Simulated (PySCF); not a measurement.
PySCF 2.14.0, MP2 (frozen core)/cc-pvdz: Ca(Br)(mal)(OH2)2 ([OH2]->[Ca]1(<-[OH2])([Br])[O]C=CC=[O]->1), 16 atoms. The geometry is a generated start, not checked to be a minimum at this level.

| Item | Value |
|---|---|
| task | mp2 |
| basis | cc-pvdz |
| two-electron scheme | exact four-centre integrals |
| frozen core | true |
| mf.init_guess | minao (default) |
| mf.DIIS | CDIIS (default) |
| mf.diis_space | 8 (default) |
| mf.conv_tol | 1e-09 (default) |
| basis functions (reference run) | 187 |

On 4 threads, 1 BLAS thread. Build: conda-forge: OpenMP (GNU), OpenBLAS with its own threads, libcint, Libxc. Each setting ran once; only counts and results are compared.

Values of mol.max_memory tried: 8000 MB, 4000 MB, 2000 MB, 1000 MB, 500 MB, 300 MB, 200 MB.

What happens as the memory setting falls?

It runs down to 200 MB, the lowest tried, with the same result. At 8000 MB: SCF integrals in memory, transformation in memory. From 1000 MB down: direct SCF, transformation through a file.

```json
[
 {"mol.max_memory": "8000 MB", "path": "SCF integrals in memory, transformation in memory", "peak memory": "1.8 GiB"},
 {"mol.max_memory": "4000 MB", "path": "SCF integrals in memory, transformation in memory", "peak memory": "1.8 GiB"},
 {"mol.max_memory": "2000 MB", "path": "SCF integrals in memory, transformation in memory", "peak memory": "1.8 GiB"},
 {"mol.max_memory": "1000 MB", "path": "direct SCF, transformation through a file", "peak memory": "1.3 GiB"},
 {"mol.max_memory": "500 MB", "path": "direct SCF, transformation through a file", "peak memory": "1.3 GiB"},
 {"mol.max_memory": "300 MB", "path": "direct SCF, transformation through a file", "peak memory": "1.3 GiB"},
 {"mol.max_memory": "200 MB", "path": "direct SCF, transformation through a file", "peak memory": "1.3 GiB"}
]
```

Peak memory is the kernel's count for the largest process, libraries included and scratch files not. The peak passes the setting at 1000 MB, 500 MB, 300 MB, 200 MB: it is no hard cap. MP2's transformation through a file may take 2000 MB even at lower settings.
